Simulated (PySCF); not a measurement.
Gas-phase reaction: 3 BH2F + 2 NH2 ⇌ BF3 + 2 HBNH + 6 H

Energies from PySCF, thermal terms from the rigid-rotor harmonic-oscillator model, ideal gas at 1 bar. † marks an energy on the PBE0/def2-TZVP geometry and frequencies; other levels use their own. CCSD(T) freezes the core. 6-31G* has spherical d functions here. Open shells (unrestricted): NH2 (multiplicity 2), H (multiplicity 2); the rest are closed-shell singlets. BH2F, HBNH: computed as isolated molecules; such fragments, hydroxides, amides, oligomers or adducts are transient or little studied in the gas. CCSD(T) isn't extrapolated to the basis-set limit; its ΔH°(298 K) is 756.6 kJ in def2-SVP and 831.4 kJ in def2-TZVPP. The harmonic model lacks anharmonicity and excited electronic states, which grow with temperature; levels with a mode under 35 cm⁻¹ are left out.

| level | ΔE electronic, kJ | ΔH°(298 K), kJ | ΔS°(298 K), J/K | ΔG°(600 K), kJ |
|---|---|---|---|---|
| CCSD(T)/def2-SVP† | 849 | 757 | 306 | 563 |
| CCSD(T)/def2-TZVPP† | 924 | 831 | 306 | 638 |
| HF/6-31G* | 819 | 718 | 301 | 528 |
| M06-2X/def2-TZVP† | 887 | 794 | 306 | 600 |
| PBE0/def2-QZVP† | 901 | 808 | 306 | 614 |
| PBE0/def2-SVP† | 854 | 762 | 306 | 568 |
| PBE0/def2-TZVP | 892 | 799 | 306 | 606 |
| r2SCAN/def2-TZVP† | 917 | 824 | 306 | 630 |
| LDA/def2-TZVP† | 876 | 783 | 306 | 589 |
| ωB97M-V/def2-TZVP† | 905 | 812 | 306 | 618 |
| ωB97X-V/def2-TZVP† | 931 | 838 | 306 | 644 |
ΔH° is lowest at HF/6-31G* and highest at ωB97X-V/def2-TZVP†. No reference value is set beside these.
